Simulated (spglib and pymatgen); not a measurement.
Simulated powder pattern, Fe Kα, λ = 1.93735 Å (kinematic, ideal powder, no thermal factors, no anomalous dispersion; the 14 strongest lines at most, above 1 %, up to 2θ = 90°):

| 2θ (°) | I/Imax (%) |
|---|---|
| 39.82 | 36 |
| 44.29 | 42 |
| 47.33 | 69 |
| 49.33 | 100 |
| 50.28 | 44 |
| 53.18 | 32 |
| 57.70 | 13 |
| 72.29 | 6.8 |
| 75.41 | 18 |
| 79.17 | 26 |
| 82.21 | 19 |
| 84.55 | 4.5 |
| 85.85 | 32 |
| 86.73 | 15 |

**Question.** Which structure gives this pattern?
A. PrRh3C, Pm-3m (No. 221), a = b = c = 4.2214 Å, α = β = γ = 90.00°
B. PrIn5Rh, P4/mmm (No. 123), a = b = 4.6821 Å, c = 7.5911 Å, α = β = γ = 90.00°
C. Pr2GeRh3, R-3m, hexagonal axes (No. 166), a = b = 5.6892 Å, c = 12.0457 Å, α = β = 90.00°, γ = 120.00°
D. Ba(GeRh)2, I4/mmm (No. 139), a = b = 4.1849 Å, c = 12.3285 Å, α = β = γ = 90.00°

**Answer.** C, Pr2GeRh3, R-3m, hexagonal axes (No. 166), a = b = 5.6892 Å, c = 12.0457 Å, α = β = 90.00°, γ = 120.00°

Other candidates: Ba(GeRh)2, DFT-relaxed, Materials Project mp-10698; PrIn5Rh, DFT-relaxed, Materials Project mp-1025283; PrRh3C, DFT-relaxed, Materials Project mp-10708.

Coordinates from mp-1077830 of the Materials Project (computed, not measured). (spglib and pymatgen; tolerance 0.01 Å.)
